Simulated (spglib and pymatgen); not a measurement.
```cif
data_Cu2O6Si2
_chemical_formula_sum 'Si2 Cu2 O6'
_space_group_name_H-M_alt 'Pmma'
_space_group_IT_number 51
_space_group_name_Hall '-P 2a 2a'
_cell_length_a 8.95814
_cell_length_b 2.86025
_cell_length_c 4.91824
_cell_angle_alpha 90.000
_cell_angle_beta 90.000
_cell_angle_gamma 90.000
loop_
_atom_site_label
_atom_site_type_symbol
_atom_site_symmetry_multiplicity
_atom_site_Wyckoff_symbol
_atom_site_fract_x
_atom_site_fract_y
_atom_site_fract_z
_atom_site_occupancy
Si1 Si 2 f 0.25000 0.50000 0.12214 1
Cu1 Cu 2 c 0.00000 0.00000 0.50000 1
O1 O 4 j 0.09725 0.50000 0.30434 1
O2 O 2 e 0.75000 0.00000 0.05477 1
```

### Question
Compute the powder pattern for Fe Kα radiation (λ = 1.93735 Å).

### Answer
Simulated powder pattern, Fe Kα, λ = 1.93735 Å (kinematic, ideal powder, no thermal factors, no anomalous dispersion; the 30 strongest lines at most, above 1 %, up to 2θ = 90°):

| 2θ (°) | d (Å) | I/Imax (%) | hkl |
|---|---|---|---|
| 22.72 | 4.918 | 19 | (001) |
| 24.98 | 4.479 | 9.4 | (200) |
| 25.97 | 4.311 | 19 | (101) |
| 34.02 | 3.312 | 100 | (201) |
| 39.59 | 2.860 | 1.5 | (010) |
| 44.61 | 2.552 | 1.0 | (301) |
| 46.13 | 2.473 | 14 | (011) |
| 46.40 | 2.459 | 5.7 | (002) |
| 47.39 | 2.411 | 16 | (210) |
| 47.96 | 2.383 | 12 | (111) |
| 51.26 | 2.240 | 10 | (400) |
| 53.17 | 2.165 | 17 | (211) |
| 53.41 | 2.156 | 5.2 | (202) |
| 56.75 | 2.038 | 1.3 | (401) |
| 61.37 | 1.898 | 2.1 | (302) |
| 62.60 | 1.865 | 15 | (012) |
| 64.09 | 1.826 | 1.9 | (112) |
| 66.64 | 1.763 | 7.1 | (410) |
| 68.49 | 1.721 | 9.7 | (212) |
| 71.41 | 1.660 | 14 | (411) |
| 71.61 | 1.656 | 9.2 | (402) |
| 72.44 | 1.639 | 1.5 | (003) |
| 75.53 | 1.582 | 4.9 | (312) |
| 77.98 | 1.540 | 1.8 | (203) |
| 85.06 | 1.433 | 4.8 | (412) |
| 85.27 | 1.430 | 5.8 | (020) |
| 85.38 | 1.429 | 5.4 | (601) |
| 85.85 | 1.422 | 2.5 | (013) |
| 89.72 | 1.373 | 1.1 | (021) |

Coordinates from mp-16053 of the Materials Project (computed, not measured). (spglib and pymatgen; tolerance 0.01 Å.)
